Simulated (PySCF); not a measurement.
WOCl2, SMILES [O]=[W]([Cl])[Cl] (connectivity only; charge and spin as stated), neutral, multiplicity 3.

Geometry: B3LYP-D3(BJ)/def2-SVP. The spin state was assumed, not searched. The def2 effective core potentials stand for the cores of W; spin–orbit coupling is left out.

Method: PBE/def2-TZVPD (PySCF).

The total energy comes out as -1062.51890 hartree and the point group is C2v. The α spin, highest occupied and lowest empty level is -5.57 and -3.99 eV and the β spin, highest occupied and lowest empty level is -8.41 and -4.49 eV. The dipole moment is 0.51 D and the quadrupole, principal values (traceless, Buckingham form, about the centre of nuclear charge) is -3.26, -1.85, 5.11 D·Å. The mean static polarisability comes out as 75.6 bohr³ (11.21 Å³). The polarisability, principal values is 57.2, 73.8, 95.9 bohr³. The ⟨S²⟩ is 2.014 (pure state 2.00).
